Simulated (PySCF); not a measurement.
C2H2, SMILES `C=[C]`, neutral singlet in the gas phase. 

Cartesian coordinates (Å):
SMILES: [C]=C
```xyz
4

C      1.2416    -0.0669    -0.0282
C     -0.0470     0.0020     0.0011
H     -0.6492    -0.9034     0.0079
H     -0.5454     0.9683     0.0193
```
Charge 0, multiplicity 1.

All levels are single points at this geometry (B3LYP-D3(BJ)/def2-TZVP); Pople sets use spherical d functions. Orbital energies aren't observables, and empty levels follow the basis.

B3LYP-D3(BJ)/def2-TZVP in PySCF gives dipole (D) = 2.50.

Q: Estimate the dipole (D) from each of these levels: PBE-D3(BJ)/def2-TZVP in PySCF; B3LYP/6-311+G** in PySCF; SVWN5/6-31G* in PySCF; HF/3-21G in PySCF; HF/6-31G* in PySCF.

A: 
| level | dipole (D) |
|---|---|
| PBE-D3(BJ)/def2-TZVP in PySCF | 2.57 |
| B3LYP/6-311+G** in PySCF | 2.52 |
| SVWN5/6-31G* in PySCF | 2.43 |
| HF/3-21G in PySCF | 2.19 |
| HF/6-31G* in PySCF | 2.19 |
